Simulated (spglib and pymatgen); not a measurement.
A powder of ScNi2SbO6 is trigonal.

Simulated powder pattern, Fe Kα, λ = 1.93735 Å (kinematic, ideal powder, no thermal factors, no anomalous dispersion; the 18 strongest lines at most, above 1 %, up to 2θ = 90°):

```
2θ (°)  I/Imax (%)
------  ----------
23.65           17
25.95           34
29.41           50
40.60          100
43.49           94
47.53          7.1
48.38          6.9
50.10           26
51.35          4.6
53.37          4.8
61.01           39
67.07           65
69.51          4.9
71.21          5.6
71.86          4.7
77.87           35
79.84           36
82.75          4.0
```

Q: Assign Miller indices and find the cell.

A: Centring R, a = b = 5.229 Å, c = 14.183 Å, α = β = 90.00°, γ = 120.00°. Lines: 23.65° (0003), 25.95° (1 0 -1 1), 29.41° (0 1 -1 2), 40.60° (1 0 -1 4), 43.49° (1 1 -2 0), 47.53° (0 1 -1 5), 48.38° (0006), 50.10° (1 1 -2 3)+(2 -1 -1 3), 51.35° (0 2 -2 1), 53.37° (2 0 -2 2), 61.01° (0 2 -2 4), 67.07° (1 1 -2 6)+(2 -1 -1 6), 69.51° (2 1 -3 1)+(3 -1 -2 1), 71.21° (1 2 -3 2)+(3 -2 -1 2), 71.86° (0 1 -1 8), 77.87° (2 1 -3 4)+(3 -1 -2 4), 79.84° (3 0 -3 0), 82.75° (1 2 -3 5)+(3 -2 -1 5). The structure behind the pattern has space group R3, hexagonal axes (No. 146); the lines alone need not fix it.

Structure: Materials Project mp-1078244, relaxed with DFT. By spglib and pymatgen, symprec 0.01 Å.
